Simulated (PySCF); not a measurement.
C2HO2 (SMILES O=[C]C=O), doublet, geometry from GFN2-xTB; MP2/aug-cc-pVDZ in PySCF.

Input for PySCF:
```python
from pyscf import gto, scf, mp

mol = gto.Mole()
mol.atom = '''
    C     0.300152    0.576543   -0.003210
    C    -0.046163   -0.740994    0.010741
    O     0.816619    1.615152   -0.009464
    O    -1.123076   -1.330311   -0.000981
    H     0.927721   -1.292015    0.038371
'''
mol.basis = 'aug-cc-pvdz'
mol.charge = 0
mol.spin = 1
mol.verbose = 4
mol.build()

mf = scf.UHF(mol)
mf.kernel()

pt = mp.MP2(mf, frozen=3)
pt.kernel()
print('E(MP2) = %.10f' % pt.e_tot)
mf.analyze()
```

Q: Predict the main parts of the log of this PySCF run.

A: 
```
PySCF version 2.14.0

[INPUT] verbose = 4
[INPUT] num. atoms = 5
[INPUT] num. electrons = 29
[INPUT] charge = 0
[INPUT] spin (= nelec alpha-beta = 2S) = 1
[INPUT] symmetry False subgroup None
[INPUT] Mole.unit = angstrom
[INPUT] Symbol           X                Y                Z      unit          X                Y                Z       unit  Magmom
[INPUT]  1 C      0.300152000000   0.576543000000  -0.003210000000 AA    0.567205075740   1.089508369035  -0.006066020860 Bohr   0.0
[INPUT]  2 C     -0.046163000000  -0.740994000000   0.010741000000 AA   -0.087235427088  -1.400275719946   0.020297548304 Bohr   0.0
[INPUT]  3 O      0.816619000000   1.615152000000  -0.009464000000 AA    1.543186258116   3.052194929544  -0.017884368043 Bohr   0.0
[INPUT]  4 O     -1.123076000000  -1.330311000000  -0.000981000000 AA   -2.122306057072  -2.513923450496  -0.001853821328 Bohr   0.0
[INPUT]  5 H      0.927721000000  -1.292015000000   0.038371000000 AA    1.753138610008  -2.441554498830   0.072510681126 Bohr   0.0

nuclear repulsion = 94.9375869172872
number of shells = 37
number of NR pGTOs = 151
number of NR cGTOs = 101
basis = aug-cc-pvdz
ecp = {}

******** <class 'pyscf.scf.uhf.UHF'> ********
method = UHF
initial guess = minao
damping factor = 0
level_shift factor = 0
DIIS = <class 'pyscf.scf.diis.CDIIS'>
diis_start_cycle = 1
diis_space = 8
diis_damp = 0
SCF conv_tol = 1e-09
SCF conv_tol_grad = None
SCF max_cycles = 50
direct_scf = True
direct_scf_tol = 1e-13
number electrons alpha = 15  beta = 14
Set gradient conv threshold to 3.16228e-05
init E= -226.80086880684

cycle= 1 E= -225.774391953948  delta_E= 1.03  |g|= 0.67  |ddm|= 2.16
cycle= 2 E= -225.845150053218  delta_E= -0.0708  |g|= 0.618  |ddm|= 1.16
cycle= 3 E= -225.990061711164  delta_E= -0.145  |g|= 0.0628  |ddm|= 0.544
cycle= 4 E= -225.994897372359  delta_E= -0.00484  |g|= 0.0364  |ddm|= 0.111
cycle= 5 E= -225.997535570276  delta_E= -0.00264  |g|= 0.0281  |ddm|= 0.0683
cycle= 6 E= -225.999459015031  delta_E= -0.00192  |g|= 0.0207  |ddm|= 0.0584
cycle= 7 E= -226.001568416494  delta_E= -0.00211  |g|= 0.0108  |ddm|= 0.103
cycle= 8 E= -226.002059967416  delta_E= -0.000492  |g|= 0.00472  |ddm|= 0.0518
cycle= 9 E= -226.002155236489  delta_E= -9.53e-05  |g|= 0.00235  |ddm|= 0.0211
cycle= 10 E= -226.00217719772  delta_E= -2.2e-05  |g|= 0.00111  |ddm|= 0.01
cycle= 11 E= -226.002181749324  delta_E= -4.55e-06  |g|= 0.000618  |ddm|= 0.00439
cycle= 12 E= -226.002182914309  delta_E= -1.16e-06  |g|= 0.00042  |ddm|= 0.00199
cycle= 13 E= -226.002183563597  delta_E= -6.49e-07  |g|= 0.000293  |ddm|= 0.00144
cycle= 14 E= -226.002183930332  delta_E= -3.67e-07  |g|= 0.000211  |ddm|= 0.0011
cycle= 15 E= -226.002184167233  delta_E= -2.37e-07  |g|= 0.000137  |ddm|= 0.00106
cycle= 16 E= -226.002184263619  delta_E= -9.64e-08  |g|= 6.81e-05  |ddm|= 0.000843
cycle= 17 E= -226.002184280541  delta_E= -1.69e-08  |g|= 3.06e-05  |ddm|= 0.000367
cycle= 18 E= -226.002184283095  delta_E= -2.55e-09  |g|= 1.39e-05  |ddm|= 0.000127
cycle= 19 E= -226.002184283583  delta_E= -4.88e-10  |g|= 6.17e-06  |ddm|= 5.97e-05
Extra cycle  E= -226.002184283641  delta_E= -5.79e-11  |g|= 4.08e-06  |ddm|= 1.18e-05
converged SCF energy = -226.002184283641  <S^2> = 0.83911932  2S+1 = 2.0872176

******** <class 'pyscf.mp.ump2.UMP2'> ********
nocc = (np.int64(12), np.int64(11)), nmo = (98, 98)
frozen orbitals 3
E(UMP2) = -226.61804793306  E_corr = -0.615863649419096
E(SCS-UMP2) = -226.594599746954  E_corr = -0.592415463313085
E_corr(same-spin) = -0.169177979988265
E_corr(oppo-spin) = -0.44668566943083
E(MP2) = -226.6180479331
**** SCF Summaries ****
Total Energy =                        -226.002184283641213
Nuclear Repulsion Energy =              94.937586917287163
One-electron Energy =                 -496.307079989350427
Two-electron Energy =                  175.367308788422093
Two-electron Coulomb Energy =          202.498091796497732
DFT Exchange-Correlation Energy =      -27.130783008075639
**** MO energy ****
                             alpha | beta                alpha | beta
MO #1   energy= -20.6875892481746  | -20.6763300599331  occ= 1 | 1
MO #2   energy= -20.6205179600896  | -20.5924797372639  occ= 1 | 1
MO #3   energy= -11.4234327200225  | -11.4146120637627  occ= 1 | 1
MO #4   energy= -11.3545933485129  | -11.361270328308   occ= 1 | 1
MO #5   energy= -1.52734162182562  | -1.5034733273183   occ= 1 | 1
MO #6   energy= -1.45218259161627  | -1.38691159014133  occ= 1 | 1
MO #7   energy= -1.06248626462845  | -1.0191107094228   occ= 1 | 1
MO #8   energy= -0.796155131098955 | -0.778130320188154 occ= 1 | 1
MO #9   energy= -0.738751687138798 | -0.731532130520951 occ= 1 | 1
MO #10  energy= -0.724456396424255 | -0.677885323569868 occ= 1 | 1
MO #11  energy= -0.703972172669602 | -0.62978615904209  occ= 1 | 1
MO #12  energy= -0.648014948171578 | -0.614060765830997 occ= 1 | 1
MO #13  energy= -0.624705977858567 | -0.485422787369628 occ= 1 | 1
MO #14  energy= -0.496783736666934 | -0.468738044494029 occ= 1 | 1
MO #15  energy= -0.371726484306017 | 0.0303974381845808 occ= 1 | 0
MO #16  energy= 0.0291738554738927 | 0.0537376996419638 occ= 0 | 0
MO #17  energy= 0.0652275575976731 | 0.0655022313416422 occ= 0 | 0
MO #18  energy= 0.0700810235825617 | 0.0750345521425499 occ= 0 | 0
MO #19  energy= 0.0948882278789664 | 0.101210852184681  occ= 0 | 0
MO #20  energy= 0.106371525996329  | 0.111580037483312  occ= 0 | 0
MO #21  energy= 0.117828345251552  | 0.118781756663778  occ= 0 | 0
MO #22  energy= 0.118521578035108  | 0.122835496068731  occ= 0 | 0
MO #23  energy= 0.124716672842567  | 0.125234364946293  occ= 0 | 0

To work with the spin densities directly, `use mulliken_meta_spin()` only printing them here.

 ** Mulliken spin pop alpha/beta on meta-lowdin orthogonal AOs **
 ** Mulliken Spin Density (per AO)  **
spin_pop of  0 C 1s       -0.00000
spin_pop of  0 C 2s        0.02409
spin_pop of  0 C 3s       -0.00027
spin_pop of  0 C 4s       -0.00005
spin_pop of  0 C 2px       0.00243
spin_pop of  0 C 2py      -0.00070
spin_pop of  0 C 2pz       0.34107
spin_pop of  0 C 3px      -0.00003
spin_pop of  0 C 3py      -0.00041
spin_pop of  0 C 3pz       0.00338
spin_pop of  0 C 4px      -0.00001
spin_pop of  0 C 4py      -0.00002
spin_pop of  0 C 4pz       0.00011
spin_pop of  0 C 3dxy     -0.00003
spin_pop of  0 C 3dyz      0.00693
spin_pop of  0 C 3dz^2    -0.00062
spin_pop of  0 C 3dxz     -0.00009
spin_pop of  0 C 3dx2-y2    0.00001
spin_pop of  0 C 4dxy      0.00002
spin_pop of  0 C 4dyz      0.00096
spin_pop of  0 C 4dz^2    -0.00002
spin_pop of  0 C 4dxz      0.00004
spin_pop of  0 C 4dx2-y2    0.00007
spin_pop of  1 C 1s        0.00000
spin_pop of  1 C 2s       -0.02258
spin_pop of  1 C 3s       -0.00012
spin_pop of  1 C 4s        0.00002
spin_pop of  1 C 2px      -0.01540
spin_pop of  1 C 2py      -0.02550
spin_pop of  1 C 2pz      -0.12781
spin_pop of  1 C 3px      -0.00031
spin_pop of  1 C 3py      -0.00048
spin_pop of  1 C 3pz       0.00222
spin_pop of  1 C 4px       0.00007
spin_pop of  1 C 4py      -0.00000
spin_pop of  1 C 4pz       0.00014
spin_pop of  1 C 3dxy     -0.00020
spin_pop of  1 C 3dyz      0.00562
spin_pop of  1 C 3dz^2    -0.00006
spin_pop of  1 C 3dxz      0.00176
spin_pop of  1 C 3dx2-y2   -0.00023
spin_pop of  1 C 4dxy      0.00006
spin_pop of  1 C 4dyz      0.00041
spin_pop of  1 C 4dz^2    -0.00003
spin_pop of  1 C 4dxz      0.00079
spin_pop of  1 C 4dx2-y2    0.00012
spin_pop of  2 O 1s       -0.00000
spin_pop of  2 O 2s        0.00801
spin_pop of  2 O 3s       -0.00003
spin_pop of  2 O 4s       -0.00008
spin_pop of  2 O 2px       0.00057
spin_pop of  2 O 2py      -0.00584
spin_pop of  2 O 2pz       0.19182
spin_pop of  2 O 3px       0.00014
spin_pop of  2 O 3py       0.00011
spin_pop of  2 O 3pz       0.00321
spin_pop of  2 O 4px      -0.00007
spin_pop of  2 O 4py      -0.00016
spin_pop of  2 O 4pz       0.00083
spin_pop of  2 O 3dxy     -0.00004
spin_pop of  2 O 3dyz     -0.00103
spin_pop of  2 O 3dz^2     0.00022
spin_pop of  2 O 3dxz     -0.00024
spin_pop of  2 O 3dx2-y2   -0.00007
spin_pop of  2 O 4dxy      0.00001
spin_pop of  2 O 4dyz      0.00002
spin_pop of  2 O 4dz^2     0.00003
spin_pop of  2 O 4dxz      0.00000
spin_pop of  2 O 4dx2-y2    0.00001
spin_pop of  3 O 1s       -0.00000
spin_pop of  3 O 2s        0.01854
spin_pop of  3 O 3s       -0.00073
spin_pop of  3 O 4s       -0.00005
spin_pop of  3 O 2px       0.01255
spin_pop of  3 O 2py       0.00743
spin_pop of  3 O 2pz       0.56650
spin_pop of  3 O 3px       0.00010
spin_pop of  3 O 3py      -0.00077
spin_pop of  3 O 3pz       0.00131
spin_pop of  3 O 4px      -0.00015
spin_pop of  3 O 4py      -0.00008
spin_pop of  3 O 4pz       0.00111
spin_pop of  3 O 3dxy      0.00006
spin_pop of  3 O 3dyz     -0.00022
spin_pop of  3 O 3dz^2     0.00022
spin_pop of  3 O 3dxz     -0.00032
spin_pop of  3 O 3dx2-y2    0.00011
spin_pop of  3 O 4dxy     -0.00004
spin_pop of  3 O 4dyz     -0.00000
spin_pop of  3 O 4dz^2     0.00009
spin_pop of  3 O 4dxz      0.00001
spin_pop of  3 O 4dx2-y2   -0.00000
spin_pop of  4 H 1s        0.00097
spin_pop of  4 H 2s       -0.00010
spin_pop of  4 H 3s       -0.00006
spin_pop of  4 H 2px      -0.00002
spin_pop of  4 H 2py       0.00008
spin_pop of  4 H 2pz       0.00054
spin_pop of  4 H 3px      -0.00005
spin_pop of  4 H 3py      -0.00008
spin_pop of  4 H 3pz       0.00029
 ** Mulliken Spin Density (per atom)  **
spin density of  0 C =      0.37687
spin density of  1 C =     -0.18151
spin density of  2 O =      0.19742
spin density of  3 O =      0.60566
spin density of  4 H =      0.00156
 ** Mulliken pop alpha/beta on meta-lowdin orthogonal AOs **
 ** Mulliken pop       alpha | beta **
In total            15.00000 | 14.00000
 ** Mulliken atomic charges   ( Nelec_alpha | Nelec_beta ) **
charge of  0C =      0.46591  (     2.95548      2.57861 )
charge of  1C =      0.10026  (     2.85911      3.04063 )
charge of  2O =     -0.29525  (     4.24633      4.04891 )
charge of  3O =     -0.37157  (     4.48861      3.88296 )
charge of  4H =      0.10064  (     0.45046      0.44890 )
Dipole moment(X, Y, Z, Debye):  1.63012,  0.25482,  0.02775
```
